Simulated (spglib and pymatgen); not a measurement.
```cif
data_In24S32
_chemical_formula_sum 'In24 S32'
_space_group_name_H-M_alt 'Fd-3m :1'
_space_group_IT_number 227
_space_group_name_Hall 'F 4d 2 3 -1d'
_cell_length_a 11.05682
_cell_length_b 11.05682
_cell_length_c 11.05682
_cell_angle_alpha 90.000
_cell_angle_beta 90.000
_cell_angle_gamma 90.000
loop_
_atom_site_label
_atom_site_type_symbol
_atom_site_symmetry_multiplicity
_atom_site_Wyckoff_symbol
_atom_site_fract_x
_atom_site_fract_y
_atom_site_fract_z
_atom_site_occupancy
In1 In 8 a 0.00000 0.00000 0.00000 1
In2 In 16 d 0.62500 0.62500 0.62500 1
S1 S 32 e 0.38357 0.38357 0.38357 1
```

Task: Do the factor-group analysis of the Γ-point phonons.

Result: Point group m-3m, 14 atoms in the primitive cell, 42 modes. Γ = A1g + Eg + T1g + 3T2g + 2A2u + 2Eu + 5T1u + 2T2u. Acoustic: T1u. IR active: 4T1u. Raman active: A1g + Eg + 3T2g. Silent: T1g + 2A2u + 2Eu + 2T2u. (Labels as in phonopy's character tables, standard setting.)

Coordinates from mp-556597 of the Materials Project (computed, not measured). Analysis: spglib and pymatgen, 0.01 Å.
